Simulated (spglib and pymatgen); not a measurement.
```cif
data_Co2Gd4Mn2O12
_chemical_formula_sum 'Gd4 Mn2 Co2 O12'
_space_group_name_H-M_alt 'P21/c'
_space_group_IT_number 14
_space_group_name_Hall '-P 2ybc'
_cell_length_a 5.32564
_cell_length_b 5.68133
_cell_length_c 9.18419
_cell_angle_alpha 90.000
_cell_angle_beta 125.125
_cell_angle_gamma 90.000
loop_
_atom_site_label
_atom_site_type_symbol
_atom_site_symmetry_multiplicity
_atom_site_Wyckoff_symbol
_atom_site_fract_x
_atom_site_fract_y
_atom_site_fract_z
_atom_site_occupancy
Gd1 Gd 4 e 0.23169 0.92864 0.24988 1
Mn1 Mn 2 b 0.50000 0.50000 0.50000 1
Co1 Co 2 c 0.00000 0.00000 0.50000 1
O1 O 4 e 0.64589 0.03135 0.24718 1
O2 O 4 e 0.84200 0.18261 0.04945 1
O3 O 4 e 0.26165 0.20901 0.44672 1
```

Q: Do the factor-group analysis of the Γ-point phonons.

A: Point group 2/m, 20 atoms in the primitive cell, 60 modes. Γ = 12Ag + 12Bg + 18Au + 18Bu. Acoustic: Au + 2Bu. IR active: 17Au + 16Bu. Raman active: 12Ag + 12Bg. Silent: none. (Labels as in phonopy's character tables, standard setting.)

Coordinates from mp-1224833 of the Materials Project (computed, not measured). Analysis: spglib and pymatgen, 0.01 Å.
